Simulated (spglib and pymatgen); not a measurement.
# K$_{2}$VCl$_{6}$ in Fm-3m

Space group Fm-3m (No. 225); a = 9.7146 Å, b = 9.7146 Å, c = 9.7146 Å, α = 90.00°, β = 90.00°, γ = 90.00°

```
atom  site  symmetry       x       y       z
----  ----  --------  ------  ------  ------
K       8c      -43m  0.2500  0.2500  0.2500
V       4a      m-3m  0.0000  0.0000  0.0000
Cl     24e      4m.m  0.0000  0.0000  0.2382
```

Q: Generate every atomic position in the conventional cell.

A: 36 atoms, in fractional coordinates:

```
atom       x       y       z
----  ------  ------  ------
K     0.2500  0.2500  0.2500
K     0.2500  0.2500  0.7500
K     0.2500  0.7500  0.2500
K     0.2500  0.7500  0.7500
K     0.7500  0.2500  0.2500
K     0.7500  0.2500  0.7500
K     0.7500  0.7500  0.2500
K     0.7500  0.7500  0.7500
V     0.0000  0.0000  0.0000
V     0.0000  0.5000  0.5000
V     0.5000  0.0000  0.5000
V     0.5000  0.5000  0.0000
Cl    0.0000  0.0000  0.2382
Cl    0.0000  0.0000  0.7618
Cl    0.0000  0.2382  0.0000
Cl    0.0000  0.2618  0.5000
Cl    0.0000  0.5000  0.2618
Cl    0.0000  0.5000  0.7382
Cl    0.0000  0.7382  0.5000
Cl    0.0000  0.7618  0.0000
Cl    0.2382  0.0000  0.0000
Cl    0.2382  0.5000  0.5000
Cl    0.2618  0.0000  0.5000
Cl    0.2618  0.5000  0.0000
Cl    0.5000  0.0000  0.2618
Cl    0.5000  0.0000  0.7382
Cl    0.5000  0.2382  0.5000
Cl    0.5000  0.2618  0.0000
Cl    0.5000  0.5000  0.2382
Cl    0.5000  0.5000  0.7618
Cl    0.5000  0.7382  0.0000
Cl    0.5000  0.7618  0.5000
Cl    0.7382  0.0000  0.5000
Cl    0.7382  0.5000  0.0000
Cl    0.7618  0.0000  0.0000
Cl    0.7618  0.5000  0.5000
```

Structure: Materials Project mp-1206608, relaxed with DFT. Analysis: spglib and pymatgen, 0.01 Å.
